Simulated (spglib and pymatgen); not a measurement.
**Ca3Cu2(ClO2)2 structure problem**

```
CELL_PARAMETERS angstrom
     -1.93874     1.93874    10.83798
      1.93874    -1.93874    10.83798
      1.93874     1.93874   -10.83798
ATOMIC_POSITIONS crystal
  Ca 0.00000 0.00000 0.00000
  Ca 0.14708 0.14708 0.00000
  Ca 0.85292 0.85292 0.00000
  Cu 0.42913 0.42913 0.00000
  Cu 0.57087 0.57087 0.00000
  Cl 0.29852 0.29852 0.00000
  Cl 0.70148 0.70148 0.00000
  O  0.42507 0.92507 0.50000
  O  0.57493 0.07493 0.50000
  O  0.92507 0.42507 0.50000
  O  0.07493 0.57493 0.50000
```

Give the reciprocal lattice vectors (with 2π) and the volume of the Brillouin zone.

rows in 1/Å:
```
0.0000  1.6204  0.2899
1.6204  0.0000  0.2899
1.6204  1.6204  0.0000
```

Zone volume 1.522 Å⁻³.

How many irreducible k-points remain of a Γ-centred 16×16×16 mesh, with time reversal?

349 of 4096.

Structure: Materials Project mp-23095, relaxed with DFT. (spglib and pymatgen; tolerance 0.01 Å.)
